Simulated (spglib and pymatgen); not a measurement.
```cif
data_H16Cs8Zn4
_chemical_formula_sum 'Cs8 Zn4 H16'
_space_group_name_H-M_alt 'Pnma'
_space_group_IT_number 62
_space_group_name_Hall '-P 2ac 2n'
_cell_length_a 8.69596
_cell_length_b 6.37469
_cell_length_c 11.14103
_cell_angle_alpha 90.000
_cell_angle_beta 90.000
_cell_angle_gamma 90.000
loop_
_atom_site_label
_atom_site_type_symbol
_atom_site_symmetry_multiplicity
_atom_site_Wyckoff_symbol
_atom_site_fract_x
_atom_site_fract_y
_atom_site_fract_z
_atom_site_occupancy
Cs1 Cs 4 c 0.16186 0.25000 0.59341 1
Cs2 Cs 4 c 0.48734 0.25000 0.31137 1
Zn1 Zn 4 c 0.24326 0.25000 0.91560 1
H1 H 8 d 0.18618 0.53552 0.34815 1
H2 H 4 c 0.05194 0.25000 0.90607 1
H3 H 4 c 0.30362 0.25000 0.05910 1
```

### Question
Describe the stacking of atomic layers parallel to (011) and the surface mesh of an ideal cut.

### Answer
Surface mesh 8.696 Å × 12.836 Å, angle 90.0°, area 111.62 Å². The stacking repeats (up to a lateral shift) every 5.533 Å. Layers (atoms within 0.1 Å grouped), per mesh:

```csv
layer,height (Å),atoms,gap to next (Å)
1,0.00,H2,0.24
2,0.24,H2 Cs2 Zn2,0.84
3,1.08,H4,0.71
4,1.78,Cs2,0.68
5,2.46,Cs2,0.71
6,3.17,H4,0.84
7,4.01,Zn2 Cs2 H2,0.24
8,4.25,H2,1.29
```

Coordinates from mp-1181768 of the Materials Project (computed, not measured). (spglib and pymatgen; tolerance 0.01 Å.)
